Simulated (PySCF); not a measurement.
PySCF job for BClH₄O₂SSi, SMILES OB(O)S[SiH2]Cl, PBE/pcSseg-1. Geometry: B3LYP-D3(BJ)/def2-SVP. The structure was generated by enumeration, and PubChem lists no compound with its InChIKey, so it may never have been made. The values are those of a single conformer.

```python
import numpy as np
from pyscf import gto, scf, dft
from pyscf.prop.nmr import rks as nmr

mol = gto.M(
    atom='''
    Si    1.27513263   -0.68543670    0.37122947
    Cl    1.84777920    0.14152320   -1.44721169
    S    -0.25893288    0.46990662    1.33703726
    B    -1.67023149    0.16964686    0.17975635
    O    -2.85423072    0.81897399    0.34016087
    O    -1.50811241   -0.71201260   -0.83774923
    H     0.85375775   -2.08486282    0.13613478
    H     2.43712417   -0.61597202    1.29162317
    H    -2.87411832    1.44643224    1.07228842
    H    -2.28803825   -0.77780901   -1.40533120
    ''',
    basis='pcSseg-1',
    charge=0,
    spin=0,
    max_memory=1600,
    verbose=3,
)
mf = dft.RKS(mol, xc='pbe')
mf.grids.level = 3
mf.conv_tol = 1e-10
mf.max_cycle = 100
mf.kernel()
n = nmr.NMR(mf)
n.verbose = 2
n.max_cycle_cphf = 60
sigma = n.kernel()
print('atom   isotropic/ppm   span/ppm')
for i, s in enumerate(sigma):
    w = np.linalg.eigvalsh((s + s.T) / 2)
    print(f'{mol.atom_symbol(i):2s}{i + 1:3d} {w.mean():14.3f} {w[2] - w[0]:11.3f}')
```

Program output:

```
converged SCF energy = -1325.04175497912
atom   isotropic/ppm   span/ppm
Si  1        331.306     127.920
Cl  2        892.262     259.304
S   3        630.266     166.949
B   4         67.383      24.540
O   5        189.264     179.321
O   6        204.290     136.362
H   7         25.170       9.401
H   8         25.610      10.621
H   9         27.070      14.108
H  10         27.012      16.627
```

The run converged.
